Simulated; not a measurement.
The structure below was handed to an optimiser as a first guess. [Al(Me)2(OH)]+ (intended: bonds 2 Al–C, 1 Al–O, 6 C–H, 1 H–O), torsions set: C2-Al1-C6-H7 = 180 deg, C6-Al1-C2-H3 = 120 deg.

```xyz
11

Al     0.3130    -0.0776     0.2180
C     -1.1829    -1.4042     0.2094
H     -0.8459    -2.3794    -0.1502
H     -2.0223    -1.1042    -0.4202
H     -1.5731    -1.5710     1.2174
C      0.3205     1.6288    -0.8224
H      1.2436     2.1903    -0.6597
H     -0.4943     2.2853    -0.5057
H      0.2161     1.4804    -1.8981
O      1.6359    -0.4153     1.1396
H      2.3894    -0.6331     1.6719
```
Charge +1, spin multiplicity 2.

Problem. What does the optimisation end at, by B3LYP (VWN5)/def2-TZVP, unrestricted?

Solution. After 12 energy evaluations the energy has fallen by 37.20 kJ/mol and the intended bonds are there. The end point (Cs): very flat minimum (lowest mode 20 cm⁻¹; its symmetry is not resolved). The set torsions now read -179, 121°.

Final geometry:
```xyz
11

Al     0.4697    -0.0947     0.3118
C     -1.2024    -1.2802     0.1203
H     -0.7472    -2.1907    -0.2741
H     -1.9309    -0.8175    -0.5360
H     -1.5080    -1.3468     1.1663
C      0.1830     1.5545    -0.8395
H      1.1326     2.0643    -0.6595
H     -0.6842     2.0781    -0.4423
H      0.0467     1.2184    -1.8651
O      1.7533    -0.4636     1.2332
H      2.4874    -0.7218     1.7849
```

At the end point <S²> = 0.76. Bonds are judged by distance (1.2 times the sum of covalent radii, 1.32 for bridging hydrogen, 1.5 where pieces are held stiffly; atoms across a flat four-ring of two O, N, S or halogen bridges, and doubly bridged s-block atoms, are not joined).
